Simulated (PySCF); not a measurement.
Gas-phase reaction: 2 TaCl5 + 2 N + 3 H2 = 2 TaCl4NH2 + 2 HCl

Method: PySCF energies plus ideal-gas RRHO corrections (1 bar). † marks an energy on the PBE0/def2-TZVP geometry and frequencies; other levels use their own. CCSD(T) freezes the core. Open shells (unrestricted): N (multiplicity 4); the rest are closed-shell singlets. Ta: scalar-relativistic def2 core potential, no spin-orbit coupling. TaCl4NH2: computed as isolated molecules; such fragments, hydroxides, amides, oligomers or adducts are transient or little studied in the gas. CCSD(T) isn't extrapolated to the basis-set limit.

CCSD(T)/def2-SVP† gives ΔH°(298 K) = -899 kJ.

Q: What do PBE/def2-SVP, ωB97X-V/def2-TZVP†, r2SCAN/def2-TZVP† give?

A: PBE/def2-SVP: -1071 kJ; ωB97X-V/def2-TZVP†: -1028 kJ; r2SCAN/def2-TZVP†: -970 kJ. For scale, ΔH°(298 K) is -899 kJ at this level, -1021 kJ at ωB97M-V/def2-TZVP†, and runs from -1263 to -520 kJ over the 16 levels computed.
